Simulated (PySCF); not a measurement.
Gas-phase reaction: B₃O₃H₃ ⇌ B(OH)₃ + 2 B

Method: PySCF energies (xtb for GFN2) plus ideal-gas RRHO corrections (1 bar). † marks an energy on the PBE0/def2-TZVP geometry and frequencies; other levels use their own. MP2 and CCSD(T) freeze the core. Open shells (unrestricted): B (multiplicity 2, electronic degeneracy 6); the rest are closed-shell singlets. GFN2 has no spin-polarisation term. Spin-orbit splitting is ignored; it lowers the true energy and changes the entropy of B. B3LYP is the form with VWN-RPA correlation. MP2 isn't extrapolated to the basis-set limit; its ΔH°(298 K) is 1362.7 kJ in def2-SVP and 1326.6 kJ in def2-TZVPP. CCSD(T) isn't extrapolated to the basis-set limit; its ΔH°(298 K) is 1302.8 kJ in def2-SVP and 1267.7 kJ in def2-TZVPP. The harmonic model lacks anharmonicity and excited electronic states, which grow with temperature; levels with a mode under 35 cm⁻¹ are left out. Internal rotation in B(OH)₃ is treated as a harmonic vibration of one conformer, which makes the entropy rough.

```tsv
level	ΔE electronic, kJ	ΔH°(298 K), kJ	ΔS°(298 K), J/K	ΔG°(1000 K), kJ
B3LYP/def2-TZVP†	1323	1319	290	1019
CCSD(T)/def2-TZVPP†	1272	1268	290	968
GFN2-xTB	1868	1864	291	1565
HF/def2-TZVP†	1178	1174	290	874
MP2/def2-SVP†	1367	1363	290	1063
PBE0/def2-TZVP	1343	1339	290	1039
ωB97M-V/def2-TZVP†	1340	1336	290	1036
```
ΔH° is lowest at HF/def2-TZVP† and highest at GFN2-xTB. No reference value is set beside these.
